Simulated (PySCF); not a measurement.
Gas-phase reaction: 6 NH + SiH₂ → Si(NH₂)₄ + N₂

Computed with PySCF and rigid-rotor harmonic-oscillator thermochemistry at 1 bar. † marks an energy on the PBE0/def2-TZVP geometry and frequencies; other levels use their own. MP2 freezes the core. Open shells (unrestricted): NH (multiplicity 3); the rest are closed-shell singlets. B3LYP is the form with VWN-RPA correlation. Si(NH₂)₄: computed as isolated molecules; such fragments, hydroxides, amides, oligomers or adducts are transient or little studied in the gas. MP2 isn't extrapolated to the basis-set limit; its ΔH°(298 K) is -2720.8 kJ in def2-SVP and -2886.8 kJ in def2-TZVPP. The harmonic model lacks anharmonicity and excited electronic states, which grow with temperature; levels with a mode under 35 cm⁻¹ are left out. Internal rotation in Si(NH₂)₄ is treated as a harmonic vibration of one conformer, which makes the entropy rough.

```csv
level,"ΔE electronic, kJ","ΔH°(298 K), kJ","ΔS°(298 K), J/K","ΔG°(1000 K), kJ"
B3LYP/def2-TZVP†,-2776,-2659,-766,-1887
BLYP/def2-TZVP†,-2782,-2665,-766,-1893
MP2/def2-TZVPP†,-3004,-2887,-766,-2115
PBE0/def2-TZVP,-2822,-2705,-766,-1933
r2SCAN/def2-TZVP†,-2816,-2699,-766,-1928
ωB97X-V/def2-TZVP†,-2894,-2777,-766,-2005
```
ΔH° is lowest at MP2/def2-TZVPP† and highest at B3LYP/def2-TZVP†. No reference value is set beside these.
